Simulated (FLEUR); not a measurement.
# Anisotropy of 1 ML Cr on W(001), 3 substrate layers with FLEUR, part 2 of 2

Wanted: anisotropy for 1 ML Cr on W(001), 3 substrate layers, with the cost of each step.

FLEUR MaX-R8.1; PBE; all-electron FLAPW film, Dirac cores, scalar-relativistic bands.

So far. Step 2 (Self-consistent state): After 70 cycles the largest moment stands at 2.42 μB.

## 5. Spin–orbit coupling, moments along z

Level of this step: PBE; all-electron FLAPW film, Dirac cores, scalar-relativistic bands with spin-orbit coupling (FLEUR).

Spin–orbit coupling ties the spins to the lattice and lets orbital moments form.

A new self-consistent run of the start ferro +, with the moments along z. The k list default-1 (kpts.xml, not shown) is a Γ-centred 27×27×1 mesh.

Input file inp.xml:

```
<?xml version="1.0" encoding="UTF-8" standalone="no"?>
<fleurInput fleurInputVersion="0.39">
   <comment>
      CrW3
   </comment>
   <calculationSetup>
      <cutoffs Kmax="3.6" Gmax="10.8" GmaxXC="10.8" numbands="136"/>
      <scfLoop itmax="140" minDistance="0.00002" maxIterBroyd="15" imix="Anderson" alpha="0.03" precondParam="0.0" spinf="2.0" sdNocoIR="T"/>
      <coreElectrons ctail="T" frcor="F" kcrel="0" coretail_lmax="0"/>
      <xcFunctional name="pbe" relativisticCorrections="F"/>
      <magnetism jspins="2"/>
      <soc l_soc="T" theta="0.0" phi="0.0" spav="F"/>
      <expertModes spex="0" secvar="F"/>
      <geometryOptimization l_f="F" forcealpha="1.0" forcemix="BFGS" epsdisp="0.00001" epsforce="0.00001"/>
      <ldaU l_linMix="F" mixParam="0.05" spinf="1.0"/>
   </calculationSetup>
   <cell>
      <bzIntegration valenceElectrons="56.0" mode="hist" fermiSmearingEnergy="0.00183747">
         <kPointListSelection listName="default-1"/>
         <xi:include xmlns:xi="http://www.w3.org/2001/XInclude" href="kpts.xml"> </xi:include>
      </bzIntegration>
      <xi:include xmlns:xi="http://www.w3.org/2001/XInclude" href="sym.xml"> </xi:include>
      <filmLattice scale="1.0" dVac="14.06" dTilda="16.56">
         <bravaisMatrixFilm>
            <row-1>    5.9803973692603734     0.0000000000000000</row-1>
            <row-2>    0.0000000000000000     5.9803973692603734</row-2>
         </bravaisMatrixFilm>
         <vacuumEnergyParameters vacuum="1" spinUp="-.25" spinDown="-.25"/>
         <vacuumEnergyParameters vacuum="2" spinUp="-.25" spinDown="-.25"/>
      </filmLattice>
   </cell>
   <atomSpecies>
      <species name="Tungsten (W)" element="W" atomicNumber="74">
         <mtSphere radius="2.35" gridPoints="777" logIncrement="0.017"/>
         <atomicCutoffs lmax="8" lnonsphr="6"/>
         <electronConfig flipSpins="F">
            <coreConfig>(1s1/2) (2s1/2) (2p1/2) (2p3/2) (3s1/2) (3p1/2) (3p3/2) (4s1/2) (3d3/2) (3d5/2) (4p1/2) (4p3/2) (4d3/2) (4d5/2) (4f5/2) (4f7/2)</coreConfig>
            <valenceConfig>(5s1/2) (5p1/2) (5p3/2) (6s1/2) (5d3/2) (5d5/2)</valenceConfig>
            <stateOccupation state="(5d3/2)" spinUp="0.800000" spinDown="0.800000"/>
            <stateOccupation state="(5d5/2)" spinUp="1.200000" spinDown="1.200000"/>
         </electronConfig>
         <energyParameters s="6" p="6" d="5" f="5"/>
         <lo type="SCLO" l="0" n="5" eDeriv="0"/>
         <lo type="SCLO" l="1" n="5" eDeriv="0"/>
      </species>
      <species name="Chromium (2.500" element="Cr" atomicNumber="24">
         <mtSphere radius="2.35" gridPoints="777" logIncrement="0.016"/>
         <atomicCutoffs lmax="8" lnonsphr="6"/>
         <electronConfig flipSpins="F">
            <coreConfig>(1s1/2) (2s1/2) (2p1/2) (2p3/2)</coreConfig>
            <valenceConfig>(3s1/2) (3p1/2) (3p3/2) (4s1/2) (3d3/2) (3d5/2)</valenceConfig>
            <stateOccupation state="(4s1/2)" spinUp="0.5" spinDown="0.5"/>
            <stateOccupation state="(3d3/2)" spinUp="1.0" spinDown="1.0"/>
            <stateOccupation state="(3d5/2)" spinUp="2.75" spinDown="0.25"/>
         </electronConfig>
         <energyParameters s="4" p="4" d="3" f="4"/>
         <lo type="SCLO" l="0" n="3" eDeriv="0"/>
         <lo type="SCLO" l="1" n="3" eDeriv="0"/>
      </species>
   </atomSpecies>
   <atomGroups>
      <atomGroup species="Tungsten (W)">
         <filmPos label="                   1">.0000000000 .0000000000 -4.2783482628</filmPos>
         <force calculate="T" relaxXYZ="TTT"/>
      </atomGroup>
      <atomGroup species="Tungsten (W)">
         <filmPos label="                   2">1.000/2.000 1.000/2.000 -1.2881198575</filmPos>
         <force calculate="T" relaxXYZ="TTT"/>
      </atomGroup>
      <atomGroup species="Tungsten (W)">
         <filmPos label="                   3">.0000000000 .0000000000 1.7020732216</filmPos>
         <force calculate="T" relaxXYZ="TTT"/>
      </atomGroup>
      <atomGroup species="Chromium (2.500">
         <filmPos label="                   4">1.000/2.000 1.000/2.000 4.2783482628</filmPos>
         <force calculate="T" relaxXYZ="TTT"/>
      </atomGroup>
   </atomGroups>
   <output dos="F" band="F" slice="F">
      <bandDOS minEnergy="-.5*Htr" maxEnergy="0.5*Htr" sigma="0.015" storeEVData="T"/>
      <plotting iplot="0" polar="F">
         <plot TwoD="T" vec1="  1.0  0.0  0.0" vec2="  0.0  1.0  0.0" vec3="  0.0  0.0  1.0" zero="  0.0  0.0 -0.5" file="plot"/>
      </plotting>
      <moessbauerParams electricFieldGradient="F" isomerShift="F" coreHyperfine="F" valenceHyperfine="F"/>
   </output>
</fleurInput>
```

Input file crystal.txt:

```
CrW3
&input film=T cartesian=F /
3.16469000000  0.00000000000  0.00000000000
0.00000000000  3.16469000000  0.00000000000
0.00000000000  0.00000000000  1.00000000000
1.8897261246
1.0 1.0 1.0

4
74 0.00000000000  0.00000000000  -4.27834826283
74 0.50000000000  0.50000000000  -1.28811985750
74 0.00000000000  0.00000000000  1.70207322155
24 0.50000000000  0.50000000000  4.27834826283 : 2.500

&soc 0.0000000 0.0000000 /
&kpt div1=27 div2=27 div3=1 gamma=T /
```

Started as:

```console
OMP_NUM_THREADS=1 inpgen -f crystal.txt > inpgen.log  # inp.xml is then edited as shown
OMP_NUM_THREADS=1 mpirun -n 4 fleur_MPI > fleur.log
```

What it wrote:

```text
[banner, memory and clock lines left out]
Welcome to FLEUR        (www.flapw.de)
      MaX-Release 8.1          (www.max-centre.eu)

 ========== k-point set info ==========
 Selected k-point list: default-1
 k-point list type: mesh
 0 x 0 x 0
 Number of k points: 184

 [... set-up left out ...]
 Iteration:     1   Distance:      43.92682226 me/bohr^3
 Iteration:     2   Distance:      18.62275834 me/bohr^3
 Iteration:     3   Distance:      26.47155540 me/bohr^3
 Iteration:     4   Distance:      12.35060778 me/bohr^3
 Iteration:     5   Distance:      16.83626726 me/bohr^3
 Iteration:     6   Distance:      10.22217128 me/bohr^3
 Iteration:     7   Distance:       5.61548002 me/bohr^3
 Iteration:     8   Distance:       5.26665670 me/bohr^3
 Iteration:     9   Distance:       3.08887356 me/bohr^3
 Iteration:    10   Distance:       3.51153456 me/bohr^3
[... 36 iterations left out ...]
 Iteration:    47   Distance:       0.00058030 me/bohr^3
 Iteration:    48   Distance:       0.00059450 me/bohr^3
 Iteration:    49   Distance:       0.00039569 me/bohr^3
 Iteration:    50   Distance:       0.00028477 me/bohr^3
 Iteration:    51   Distance:       0.00022823 me/bohr^3
 Iteration:    52   Distance:       0.00014524 me/bohr^3
 Iteration:    53   Distance:       0.00007975 me/bohr^3
 Iteration:    54   Distance:       0.00004966 me/bohr^3
 Iteration:    55   Distance:       0.00003465 me/bohr^3
 Iteration:    56   Distance:       0.00001912 me/bohr^3

 ********************************************************************
 Run finished successfully
 Stop message:
   all done
 ********************************************************************

--- out.xml (last complete iteration) ---
<iteration numberForCurrentRun="   56" overallNumber="   56">
         [... left out ...]
         <bandgap value="0.0000000000" units="eV"/>
         <sumValenceSingleParticleEnergies value="-66.4223177942" units="Htr"/>
         <FermiEnergy value="-0.1424455388" units="Htr"/>
         [... left out ...]
         <magneticMomentsInMTSpheres units="muBohr">
            <globalMagMoment atomType="1" vec="0.00000   0.00000  -0.15462"/>
            <globalMagMoment atomType="2" vec="0.00000   0.00000   0.09344"/>
            <globalMagMoment atomType="3" vec="0.00000   0.00000  -0.40640"/>
            <globalMagMoment atomType="4" vec="0.00000   0.00000   2.45199"/>
         </magneticMomentsInMTSpheres>
         <orbitalMomentsInMTSpheres units="muBohr">
            <globalMagMoment atomType="1" vec="0.00000   0.00000   0.03167"/>
            <globalMagMoment atomType="2" vec="0.00000   0.00000   0.00407"/>
            <globalMagMoment atomType="3" vec="0.00000   0.00000   0.01744"/>
            <globalMagMoment atomType="4" vec="0.00000   0.00000  -0.02213"/>
         </orbitalMomentsInMTSpheres>
         [... left out ...]
         <totalEnergy value="   -49549.2302782662" units="Htr">
            <sumOfEigenvalues value="   -30434.5575932396">
               <coreElectrons value="-30368.1352754454"/>
               <valenceElectrons value="-66.4223177942"/>
            </sumOfEigenvalues>
         [... left out ...]
            <freeEnergy value="-49549.2317808907"/>
            <extrapolationTo0K value="-49549.2310295784"/>
         </totalEnergy>
         <densityConvergence units="me/bohr^3">
            <chargeDensity spin="1" distance="0.0000114130"/>
            <chargeDensity spin="2" distance="0.0000147033"/>
            <overallChargeDensity distance="0.0000191210"/>
            <spinDensity distance="0.0000180907"/>
         </densityConvergence>
      </iteration>
```

Elapsed: 35 min, on 4 MPI ranks of Arm Neoverse V1, shared host; peak memory 1.2 GiB; 2.4 h of CPU time.

Spin moment in the muffin-tin sphere by atom:

| atom | spin moment in the muffin-tin sphere (μB) |
| --- | --- |
| W1 | -0.15 |
| W2 | 0.09 |
| W3 | -0.41 |
| Cr4 | 2.45 |

Read from the output:

```
free energy                                                       : -1348303.2842 eV
program's band gap on this mesh (in a metal only a level spacing) : 0 eV
magnetization                                                     : 1.997 μB
final state                                                       : ferromagnetic, with opposed induced moments
orbital moment along the spin                                     : -0.02213 μB
```

Orbital moment in the sphere, along the spin axis by atom:

| atom | orbital moment in the sphere, along the spin axis (μB) |
| --- | --- |
| W1 | 0.0317 |
| W2 | 0.0041 |
| W3 | 0.0174 |
| Cr4 | -0.0221 |

## 6. Outcome

| Quantity | Value |
| --- | --- |
| reference state | ferromagnetic, with opposed induced moments |
| largest sphere moment | 2.42 μB |
| easy direction of those tried | z |
| energy along x less z, force theorem | 2.46 meV a primitive cell |
| orbital moment on the atom of largest spin, along its spin (spin–orbit run) | -0.0221 μB |

In words: By the force theorem the moments prefer z; shape anisotropy is not in it, and in a film it favours the plane. The difference for the second direction goes from 2.5 meV (mesh 16×16×1, 136 states, 12 min of CPU time) to 2.5 meV (mesh 27×27×1, 136 states, 35 min). On the atom of largest spin the orbital moment is almost quenched. The state was typed, and no other order was converged beside it, so it need not be the ground state. Core electrons leak out of the spheres (0.034 e), which costs some accuracy. A substrate of 3 unrelaxed layers is a model; thickness and relaxation can move these numbers.

[Logs and program files are shortened in this print: banners, set-up blocks, solver, clock and traceback lines can be left out without a mark of their own.]

[Logs are printed without paths, hosts, clocks, repeated set-up lines and the standing remarks that a program may print on its own settings, such as how far it seeks lower states.]

[Hosts, paths, dates, database ids (printed as entryN), source tags and the programs' standing remarks are cut or masked in the printed files.]

[Where a cell is said to come from a database of computed structures, the database is the Materials Project.]
